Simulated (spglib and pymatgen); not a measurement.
Space group I4/mmm (No. 139); a = 3.941 Å, b = 3.941 Å, c = 18.059 Å, α = 90.00°, β = 90.00°, γ = 90.00°

```csv
atom,site,symmetry,x,y,z
Li,4d,-4m2,0.0000,0.5000,0.2500
Sr,2a,4/mmm,0.0000,0.0000,0.0000
Ta,4e,4mm,0.0000,0.0000,0.3839
O,2b,4/mmm,0.0000,0.0000,0.5000
O,8g,2mm.,0.0000,0.5000,0.1053
O,4e,4mm,0.0000,0.0000,0.2804
```

Question: What layers does a cut along (100) meet, and what is the surface unit cell?

Answer: Surface mesh 3.941 Å × 18.059 Å, angle 90.0°, area 71.17 Å². The stacking repeats (up to a lateral shift) every 1.970 Å. Layers (atoms within 0.1 Å grouped), per mesh:

```tsv
layer	height (Å)	atoms	formal charge	gap to next (Å)
1	0.00	Li2 O7 Sr Ta2	0	1.97
```

With formal charges Sr +2, Li +1, Ta +5, O -2: every layer is neutral, Tasker type I (non-polar).

Structure: Materials Project mp-6259, relaxed with DFT. (spglib and pymatgen; tolerance 0.01 Å.)
